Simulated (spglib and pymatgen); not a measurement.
Total pair distribution g(r) of the ideal crystal, all pairs weighted alike, broadened by a Gaussian of σ = 0.08 Å:

```csv
r (Å),g(r)
2.1,0.00
2.2,0.12
2.3,1.47
2.4,3.97
2.5,2.29
2.6,0.30
2.7,0.31
2.8,1.18
2.9,1.09
3.0,1.37
3.1,2.50
3.2,2.41
3.3,1.76
3.4,0.38
3.5,0.02
3.6,0.00
3.7,0.04
3.8,0.47
3.9,1.61
4.0,2.12
4.1,1.06
4.2,0.77
4.3,1.13
4.4,0.41
4.5,0.18
4.6,1.29
4.7,2.36
4.8,0.92
4.9,0.08
5.0,0.22
5.1,1.25
5.2,1.61
5.3,0.45
5.4,0.06
5.5,0.36
5.6,1.17
5.7,1.42
5.8,2.22
5.9,2.55
6.0,0.78
```

Problem. Which structure gives this pair distribution?
A) PrCuGe, P-6m2 (No. 187), a = b = 4.1952 Å, c = 4.1960 Å, α = β = 90.00°, γ = 120.00°
B) Dy3(CuGe)4, Immm (No. 71), a = 4.1705 Å, b = 6.6076 Å, c = 13.8411 Å, α = β = γ = 90.00°
C) Dy(NiGe)2, I4/mmm (No. 139), a = b = 4.0357 Å, c = 9.6879 Å, α = β = γ = 90.00°
D) Dy(CuGe)2, I4/mmm (No. 139), a = b = 4.0182 Å, c = 10.2613 Å, α = β = γ = 90.00°

Solution. D, Dy(CuGe)2, I4/mmm (No. 139), a = b = 4.0182 Å, c = 10.2613 Å, α = β = γ = 90.00°

Other candidates: Dy(NiGe)2, DFT-relaxed, Materials Project mp-21415; PrCuGe, DFT-relaxed, Materials Project mp-1219977; Dy3(CuGe)4, DFT-relaxed, Materials Project mp-22039.

The structure is the DFT-relaxed one (GGA, GGA+U or r2SCAN) of Materials Project entry mp-22066. By spglib and pymatgen, symprec 0.01 Å.
